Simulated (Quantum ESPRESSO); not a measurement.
## A self-consistent single point of BaW6O18 (P1, 25 atoms in the cell) with Quantum ESPRESSO

Computed with PBEsol, GBRV 1.5 ultrasoft (PBESOL) pseudopotentials (plane waves; Quantum ESPRESSO 7.5).

This input was run:

```fortran
&control
  calculation = 'scf'
  prefix = 'ba(wo3)6'
  outdir = './out'
  pseudo_dir = './'
  tprnfor = .true.
  tstress = .true.
/
&system
  ibrav = 0
  nat = 25
  ntyp = 3
  ecutwfc = 40
  ecutrho = 320
  occupations = 'smearing'
  smearing = 'mp'
  degauss = 0.0147
/
&electrons
  conv_thr = 1.0d-10
/
ATOMIC_SPECIES
Ba   137.3270  ba_pbesol_v1.uspp.F.UPF
W    183.8400  w_pbesol_v1.2.uspp.F.UPF
O     15.9990  o_pbesol_v1.2.uspp.F.UPF
ATOMIC_POSITIONS crystal
Ba   -0.01243600   -0.00878300    0.55941400
W     0.00478100    0.51558300    0.75535600
W     0.49650400    0.50447400    0.75201600
W     0.50866600    0.00336300    0.74765500
W     0.00802300    0.49456200    0.24606900
W     0.51823800    0.50872600    0.26189400
W     0.49056400    0.00775700    0.25215600
O     0.00007700    0.48902300    0.99070900
O     0.50696800    0.50840800    1.01081900
O     0.48838300   -0.00942600    0.99940100
O    -0.01062300    0.49432300    0.50949700
O     0.50556900    0.50198900    0.49870900
O     0.50011700   -0.00337800    0.49829800
O     0.21244700    0.78574700    0.25891000
O     0.20679600    0.41536500    0.25792200
O     0.57162100    0.78635900    0.25456200
O     0.78990200    0.21265200    0.25108800
O     0.42144100    0.21176700    0.25952800
O     0.79308700    0.58684000    0.24579900
O     0.20952300    0.79171300    0.74412400
O     0.20573200    0.41066500    0.74270500
O     0.58748900    0.78498500    0.74786000
O     0.78969800    0.20905600    0.74067600
O     0.41909500    0.20819800    0.74315900
O     0.78833700    0.59003100    0.73869300
K_POINTS automatic
3 3 3  0 0 0
CELL_PARAMETERS angstrom
   7.40749000     0.00000000     0.00000000
  -3.70374500     6.41507500     0.00000000
   0.00000000     0.00000000     7.61896000
```

Log, with long lists cut:

```
     G-vector sticks info
     --------------------
     sticks:   dense  smooth     PW     G-vecs:    dense   smooth      PW
     Sum        4315    2161    595               236007    83577   12181

     bravais-lattice index     =            0
     lattice parameter (alat)  =      13.9981  a.u.
     unit-cell volume          =    2443.2342 (a.u.)^3
     number of atoms/cell      =           25
     number of atomic types    =            3
     number of electrons       =       202.00
     number of Kohn-Sham states=          121
     kinetic-energy cutoff     =      40.0000  Ry
     charge density cutoff     =     320.0000  Ry
     scf convergence threshold =      1.0E-10
     mixing beta               =       0.7000
     number of iterations used =            8  plain     mixing
     Exchange-correlation= SLA  PW   PSX  PSC
                           (   1   4  10   8   0   0   0)

     crystal axes: (cart. coord. in units of alat)
               a(1) = (   1.000000   0.000000   0.000000 )
               a(2) = (  -0.500000   0.866025   0.000000 )
               a(3) = (   0.000000   0.000000   1.028548 )

     reciprocal axes: (cart. coord. in units 2 pi/alat)
               b(1) = (  1.000000  0.577350 -0.000000 )
               b(2) = (  0.000000  1.154700  0.000000 )
               b(3) = (  0.000000 -0.000000  0.972244 )

     ./ba_pbesol_v1.uspp.F.UPF
     Pseudo is Ultrasoft + core correction, Zval = 10.0
     Using radial grid of  907 points,  7 beta functions with:
     Q(r) pseudized with  6 coefficients,  rinner =    1.700   1.700   1.700
                                                       1.700   1.700   1.700
                                                       1.700

     ./w_pbesol_v1.2.uspp.F.UPF
     Pseudo is Ultrasoft + core correction, Zval = 14.0
     Using radial grid of  923 points,  8 beta functions with:
   [... lines left out ...]
        k(    3) = (   0.0000000   0.3849002   0.0000000), wk =   0.1481481
        k(    4) = (   0.0000000   0.3849002   0.3240814), wk =   0.1481481
        k(    5) = (   0.3333333   0.5773502   0.0000000), wk =   0.1481481
        k(    6) = (   0.3333333   0.5773502   0.3240814), wk =   0.1481481
        k(    7) = (  -0.3333333   0.1924501   0.0000000), wk =   0.1481481
        k(    8) = (   0.3333333   0.1924501   0.0000000), wk =   0.1481481
        k(    9) = (   0.0000000  -0.3849002   0.3240814), wk =   0.1481481
        k(   10) = (  -0.3333333   0.1924501   0.3240814), wk =   0.1481481
        k(   11) = (   0.3333333   0.1924501   0.3240814), wk =   0.1481481
        k(   12) = (  -0.3333333  -0.1924501   0.3240814), wk =   0.1481481
        k(   13) = (   0.3333333  -0.1924501   0.3240814), wk =   0.1481481
        k(   14) = (  -0.3333333  -0.5773502   0.3240814), wk =   0.1481481

     Dense  grid:   236007 G-vectors     FFT dimensions: (  80,  80,  81)

     Smooth grid:    83577 G-vectors     FFT dimensions: (  60,  60,  60)

     Initial potential from superposition of free atoms

     starting charge     201.3843, renormalised to     202.0000

     negative rho (up, down):  4.695E-01 0.000E+00
     Self-consistent Calculation

     iteration #  1     ecut=    40.00 Ry     beta= 0.70
     Davidson diagonalization with overlap
     ethr =  1.00E-02,  avg # of iterations =  2.0

     negative rho (up, down):  4.596E-01 0.000E+00

     total energy              =   -1600.74589182 Ry
     estimated scf accuracy    <       9.69369130 Ry

     iteration #  2     ecut=    40.00 Ry     beta= 0.70
     Davidson diagonalization with overlap
     ethr =  4.80E-03,  avg # of iterations =  4.1

     negative rho (up, down):  4.755E-01 0.000E+00

     total energy              =   -1597.80548704 Ry
     estimated scf accuracy    <      44.17631446 Ry

     iteration #  3     ecut=    40.00 Ry     beta= 0.70
     Davidson diagonalization with overlap
     ethr =  4.80E-03,  avg # of iterations =  3.0

     negative rho (up, down):  4.731E-01 0.000E+00

     total energy              =   -1605.66481886 Ry
     estimated scf accuracy    <       3.23655042 Ry

   [... 18 blocks of this kind left out ...]

     iteration # 22     ecut=    40.00 Ry     beta= 0.70
     Davidson diagonalization with overlap
     ethr =  3.02E-12,  avg # of iterations =  1.1

     negative rho (up, down):  4.717E-01 0.000E+00

     total energy              =   -1605.98647477 Ry
     estimated scf accuracy    <          4.0E-10 Ry

     iteration # 23     ecut=    40.00 Ry     beta= 0.70
     Davidson diagonalization with overlap
     ethr =  1.98E-13,  avg # of iterations =  4.0

     negative rho (up, down):  4.717E-01 0.000E+00
     End of self-consistent calculation

          k = 0.0000 0.0000 0.0000 ( 10451 PWs)   bands (ev):

   -67.6736 -67.6717 -67.6293 -67.5710 -67.4689 -67.3986 -32.0775 -32.0675
   -32.0278 -31.9893 -31.9624 -31.9196 -31.9052 -31.8927 -31.8888 -31.8553
   -31.8101 -31.8018 -31.7734 -31.7595 -31.7108 -31.7043 -31.6933 -31.6730
   -20.0863 -11.7176 -11.3854 -11.2723 -11.1507 -11.0125 -10.8856 -10.8103
   -10.7664 -10.6947  -9.8940  -9.8144  -9.7154  -9.5576  -9.5278  -9.3668
    -9.3529  -9.3069  -9.1744  -5.1778  -5.1247  -5.0904  -0.2124  -0.1267
    -0.0752  -0.0240   0.0114   0.1029   0.1677   0.2090   0.2764   0.9816
     1.1634   1.2713   1.3236   1.3426   2.8632   2.9862   3.0692   3.1745
     3.3062   3.3403   3.5661   3.6573   3.7130   3.7725   3.8225   3.8606
     3.9089   4.0504   4.0836   4.1186   4.1698   4.2271   4.3962   4.4055
     4.4843   4.5849   4.7970   4.8978   4.9006   4.9476   5.0906   5.1967
     5.3316   5.3833   5.4944   5.5217   5.5770   5.6138   5.6600   5.6941
     5.7677   6.6571   6.6752   6.8015   7.7576   7.9591   8.0296   8.8217
     9.0553   9.2589   9.5331  10.5517  10.6201  10.7910  10.8572  11.1246
    11.1666  11.2446  11.2483  12.0437  12.1939  12.2546  12.2914  12.3613
    12.5039

          k = 0.0000 0.0000 0.3241 ( 10433 PWs)   bands (ev):

   -67.6736 -67.6717 -67.6293 -67.5710 -67.4689 -67.3986 -32.0773 -32.0675
   -32.0275 -31.9869 -31.9618 -31.9193 -31.9052 -31.8927 -31.8888 -31.8554
   -31.7987 -31.7931 -31.7744 -31.7601 -31.7207 -31.7082 -31.6935 -31.6811
   -20.0863 -11.6513 -11.3883 -11.2117 -11.0545 -10.9456 -10.8663 -10.7292
   -10.6558 -10.5163  -9.8973  -9.8169  -9.7370  -9.7057  -9.6387  -9.5596
    -9.5278  -9.5104  -9.3497  -5.1780  -5.1242  -5.0899  -0.1744  -0.0804
     0.0661   0.1130   0.1616   0.2379   0.8276   0.9209   0.9980   1.0134
     1.2585   1.4982   1.5960   1.6392   2.2640   2.4362   2.4649   2.8577
     3.0921   3.2606   3.2950   3.4000   3.4605   3.6797   3.6854   3.8262
     3.8340   3.9797   4.0694   4.1315   4.1453   4.1665   4.2364   4.3146
     4.4120   4.6277   4.7248   4.7963   4.8648   4.9716   5.0108   5.0606
   [... lines left out ...]
     the Fermi energy is     8.7928 ev
!    total energy              =   -1605.98647477 Ry
   [... lines left out ...]
     atom   14 type  3   force =    -0.02035418   -0.01463330   -0.01073251
     atom   15 type  3   force =     0.00403904    0.01309427    0.00150116
     atom   16 type  3   force =    -0.00750277    0.00425522    0.01418334
     atom   17 type  3   force =    -0.02392987   -0.00410586   -0.00453202
     atom   18 type  3   force =    -0.02723116    0.01619660    0.00101201
     atom   19 type  3   force =     0.05950994   -0.00680754    0.01522543
     atom   20 type  3   force =     0.00573140    0.01529148    0.00131347
     atom   21 type  3   force =    -0.00280568    0.01768776   -0.00090019
     atom   22 type  3   force =    -0.03749339    0.06918338   -0.01125301
     atom   23 type  3   force =    -0.00402426   -0.00534858    0.01398781
     atom   24 type  3   force =     0.01524676    0.00153040    0.00051245
     atom   25 type  3   force =     0.04167045   -0.00617668    0.01932453

     Total force =     0.354617     Total SCF correction =     0.000029

     negative rho (up, down):  4.717E-01 0.000E+00
          total   stress  (Ry/bohr**3)                   (kbar)     P=       -4.28
  -0.00005981   0.00003704  -0.00000595           -8.80        5.45       -0.87
   0.00003704  -0.00003653  -0.00000564            5.45       -5.37       -0.83
  -0.00000595  -0.00000564   0.00000909           -0.87       -0.83        1.34

   JOB DONE.
```

The run converged in 23 iterations.

The starting cell comes from a database of computed structures (which also holds hypothetical and non-ambient phases and stackings), without a prior relaxation at this level. Its atoms were displaced at random from the sites of space group no. 157. Spin polarisation is off. Forces in this geometry exceed 1 eV/Å.

Cost on one core of a shared machine: roughly 30 min.
